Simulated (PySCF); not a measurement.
Gas-phase reaction: 6 GeH₂Cl₂ ⇌ 4 GeCl₃ + 3 H₂ + Ge₂H₆

Computed with PySCF and rigid-rotor harmonic-oscillator thermochemistry at 1 bar. † marks an energy on the PBE0/def2-TZVP geometry and frequencies; other levels use their own. MP2 freezes the core. Open shells (unrestricted): GeCl₃ (multiplicity 2); the rest are closed-shell singlets. Ge: all electrons, no relativistic terms. GeCl₃: computed as isolated molecules; such fragments, hydroxides, amides, oligomers or adducts are transient or little studied in the gas. MP2 isn't extrapolated to the basis-set limit; its ΔH°(298 K) is 506.0 kJ in def2-SVP and 497.8 kJ in def2-TZVPP. The harmonic model lacks anharmonicity and excited electronic states, which grow with temperature; levels with a mode under 35 cm⁻¹ are left out. Internal rotation in Ge₂H₆ is treated as a harmonic vibration of one conformer, which makes the entropy rough.

```tsv
level	ΔE electronic, kJ	ΔH°(298 K), kJ	ΔS°(298 K), J/K	ΔG°(1400 K), kJ
BLYP/def2-TZVP†	356	328	230	-28
MP2/def2-TZVPP†	526	498	230	142
PBE/def2-SVP	412	386	240	18
PBE/def2-TZVP†	398	370	230	14
PBE0/def2-QZVP†	468	440	230	84
PBE0/def2-SVP†	489	461	230	106
LDA/def2-TZVP†	485	457	230	101
```
ΔH° is lowest at BLYP/def2-TZVP† and highest at MP2/def2-TZVPP†. No reference value is set beside these.
